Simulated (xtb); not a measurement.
FH₅O₂Si₂, SMILES O[Si@@H](F)O[SiH3]. All values are semi-empirical tight-binding results from xtb (GFN2-xTB unless named), good for trends rather than for accurate numbers. Geometry: GFN2-xTB. The structure was generated by enumeration; whether it is a known compound was not checked. One conformer was computed; it need not be the lowest.

The geometry has at least one imaginary mode, so it is a saddle point at that level.

```yaml
orbital_gap: 6.35 eV
dipole_moment: 1.56 D
static polarisability (D4 model): 74.0 bohr³
solvation energy, GFN2-xTB/ALPB(water): -3.2 kcal/mol
solvation energy, GFN2-xTB/ALPB(ether): -4.9 kcal/mol
```
